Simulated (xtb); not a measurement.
C₂H₃O₂ (SMILES O=CC=[OH+]), charge +1, singlet, at a GFN2-xTB geometry; GFN2-xTB (xtb).

Input for xtb:
```
$ xtb mol.xyz --gfn 2 --chrg 1 --acc 0.1 --json

# file mol.xyz
7

C     -0.04396386     0.69544035     0.00935354
C     -0.06464198    -0.82995851    -0.02787455
O      0.95492356     1.40616129     0.09362745
H     -1.02152515     1.20407087    -0.04387263
O     -1.09460501    -1.41727701    -0.09392788
H      0.92972043    -1.30803517     0.01232143
H      1.86089146     0.99999905     0.14508080
```

Output, abridged:

```
   ID    Z sym.   atoms
    1    6 C      1, 2
    2    8 O      3, 5
    3    1 H      4, 6, 7

           -------------------------------------------------
          |                Calculation Setup                |
           -------------------------------------------------

           -------------------------------------------------
          |                 G F N 2 - x T B                 |
           -------------------------------------------------

          ...................................................
          :                      SETUP                      :
          :.................................................:
          :  # basis functions                  19          :
          :  # atomic orbitals                  19          :
          :  # shells                           11          :
          :  # electrons                        22          :
          :  max. iterations                   250          :
          :  Hamiltonian                  GFN2-xTB          :
          :  restarted?                      false          :
          :  GBSA solvation                  false          :
          :  PC potential                    false          :
          :  electronic temp.          300.0000000     K    :
          :  accuracy                    0.1000000          :
          :  -> integral cutoff          0.3500000E+02      :
          :  -> integral neglect         0.1000000E-08      :
          :  -> SCF convergence          0.1000000E-06 Eh   :
          :  -> wf. convergence          0.1000000E-04 e    :
          :  Broyden damping             0.4000000          :
          :  net charge                          1          :
          :  unpaired electrons                  0          :
          ...................................................

 iter      E             dE          RMSdq      gap      omega  full diag
   1    -13.4742937 -0.134743E+02  0.650E+00    2.06       0.0  T
   2    -13.4927307 -0.184370E-01  0.399E+00    1.23       1.0  T
   3    -13.4927446 -0.139373E-04  0.104E+00    0.93       1.0  T
   4    -13.4934499 -0.705261E-03  0.252E-01    0.99       1.0  T
   5    -13.4937195 -0.269562E-03  0.872E-02    1.02       1.0  T
   6    -13.4937204 -0.920557E-06  0.361E-02    1.02       1.0  T
   7    -13.4937253 -0.489803E-05  0.110E-02    1.03       3.4  T
   8    -13.4937253 -0.141940E-07  0.563E-03    1.03       6.7  T
   9    -13.4937254 -0.831404E-07  0.116E-03    1.03      32.7  T
  10    -13.4937254 -0.115745E-08  0.251E-04    1.03     150.8  T
  11    -13.4937254  0.586784E-10  0.167E-04    1.03     226.2  T
  12    -13.4937254 -0.130038E-09  0.173E-05    1.03    2189.6  T
  13    -13.4937254 -0.294875E-12  0.280E-06    1.03   13505.9  T

   *** convergence criteria satisfied after 13 iterations ***

         :::::::::::::::::::::::::::::::::::::::::::::::::::::
         ::                     SUMMARY                     ::
         :::::::::::::::::::::::::::::::::::::::::::::::::::::
         :: total energy             -13.362930615480 Eh    ::
         :: gradient norm              0.000054258515 Eh/a0 ::
         :: HOMO-LUMO gap              1.028240985152 eV    ::
         ::.................................................::
         :: SCC energy               -13.493725150395 Eh    ::
         :: -> isotropic ES            0.151108105847 Eh    ::
         :: -> anisotropic ES         -0.008857498278 Eh    ::
         :: -> anisotropic XC          0.003758305261 Eh    ::
         :: -> dispersion             -0.001970593705 Eh    ::
         :: repulsion energy           0.130794534915 Eh    ::
         :: add. restraining           0.000000000000 Eh    ::
         :: total charge               1.000000000000 e     ::
         :::::::::::::::::::::::::::::::::::::::::::::::::::::

           -------------------------------------------------
          |                Property Printout                |
           -------------------------------------------------

    * Orbital Energies and Occupations

         #    Occupation            Energy/Eh            Energy/eV
      -------------------------------------------------------------
         1        2.0000           -1.0598858             -28.8410
         2        2.0000           -0.9774336             -26.5973
         3        2.0000           -0.9662944             -26.2942
         4        2.0000           -0.9277371             -25.2450
         5        2.0000           -0.8796664             -23.9369
         6        2.0000           -0.8614912             -23.4424
         7        2.0000           -0.8420895             -22.9144
         8        2.0000           -0.7909688             -21.5234
         9        2.0000           -0.7765525             -21.1311
        10        2.0000           -0.7657925             -20.8383
        11        2.0000           -0.6607552             -17.9801 (HOMO)
        12                         -0.6229680             -16.9518 (LUMO)
        13                         -0.4805596             -13.0767
        14                         -0.2340746              -6.3695
        15                         -0.2088331              -5.6826
        16                         -0.0605461              -1.6475
        17                         -0.0418711              -1.1394
        18                          0.2083095               5.6684
        19                          0.4317739              11.7492
      -------------------------------------------------------------
                  HL-Gap            0.0377872 Eh            1.0282 eV
             Fermi-level           -0.6418616 Eh          -17.4659 eV

     #   Z          covCN         q      C6AA      α(0)
     1   6 C        2.754     0.198    23.770     7.984
     2   6 C        2.753     0.191    23.920     8.009
     3   8 O        1.656    -0.050    15.162     5.256
     4   1 H        0.923     0.227     0.970     1.540
     5   8 O        0.857    -0.107    16.620     5.466
     6   1 H        0.923     0.122     1.594     1.975
     7   1 H        0.800     0.419     0.452     1.057

 Mol. C6AA /au·bohr⁶  :        423.485879
 Mol. C8AA /au·bohr⁸  :       9628.313846
 Mol. α(0) /au        :         31.286389

Wiberg/Mayer (AO) data.
largest (>0.10) Wiberg bond orders for each atom

 ---------------------------------------------------------------------------
     #   Z sym  total        # sym  WBO       # sym  WBO       # sym  WBO
 ---------------------------------------------------------------------------
     1   6 C    3.723 --     3 O    1.755     2 C    0.961     4 H    0.898
     2   6 C    3.916 --     5 O    2.002     1 C    0.961     6 H    0.914
     3   8 O    2.634 --     1 C    1.755     7 H    0.781
     4   1 H    0.948 --     1 C    0.898
     5   8 O    2.208 --     2 C    2.002
     6   1 H    0.985 --     2 C    0.914
     7   1 H    0.825 --     3 O    0.781
 ---------------------------------------------------------------------------

Topologies differ in total number of bonds
Writing topology from bond orders to xtbtopo.mol

molecular dipole:
                 x           y           z       tot (Debye)
 q only:        1.339       1.120       0.102
   full:        1.634       1.143       0.120       5.078
molecular quadrupole (traceless):
                xx          xy          yy          xz          yz          zz
 q only:        4.214       0.646       0.202       0.586       0.169      -4.416
  q+dip:        5.549      -1.316      -1.015       0.637       0.033      -4.534
   full:        4.303      -1.011      -1.863       0.447      -0.018      -2.441

           -------------------------------------------------
          | TOTAL ENERGY              -13.362930615480 Eh   |
          | GRADIENT NORM               0.000054258515 Eh/α |
          | HOMO-LUMO GAP               1.028240985152 eV   |
           -------------------------------------------------

normal termination of xtb
```
